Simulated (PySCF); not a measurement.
Gas-phase reaction: HCOOH + C2H4 = CH3OCH3 + CO

Energies from PySCF (xtb for GFN2), thermal terms from the rigid-rotor harmonic-oscillator model, ideal gas at 1 bar. Table values come from the NASA 1993 polynomials. † marks an energy on the PBE0/def2-TZVP geometry and frequencies; other levels use their own. CCSD(T) freezes the core. 6-31G* has spherical d functions here. All species are closed-shell singlets. B3LYP is the form with VWN-RPA correlation. CCSD(T) isn't extrapolated to the basis-set limit; its ΔH°(298 K) is 15.8 kJ in def2-SVP and 22.7 kJ in def2-TZVPP. The harmonic model lacks anharmonicity and excited electronic states, which grow with temperature; levels with a mode under 35 cm⁻¹ are left out. Internal rotation in HCOOH, CH3OCH3 is treated as a harmonic vibration of one conformer, which makes the entropy rough.

```
level               ΔH°(298 K), kJ  minus table  ΔG°(1800 K), kJ
------------------  --------------  -----------  ---------------
table                         31.4            -             42.4
B3LYP/6-31G*                  23.5         -7.9             31.9
BLYP/def2-TZVP†               51.0         19.6             57.3
CCSD(T)/def2-SVP†             15.8        -15.6             22.1
GFN2-xTB                     117.9         86.5            124.8
PBE/def2-SVP                  63.1         31.7             71.8
PBE/def2-TZVP†                61.4         30.0             67.6
PBE0/def2-QZVP†               51.1         19.7             57.4
PBE0/def2-SVP†                52.1         20.7             58.4
r2SCAN/def2-TZVP†             52.5         21.1             58.7
LDA/def2-TZVP†                78.6         47.2             84.8
ωB97X-V/def2-TZVP†            24.5         -6.9             30.7
```
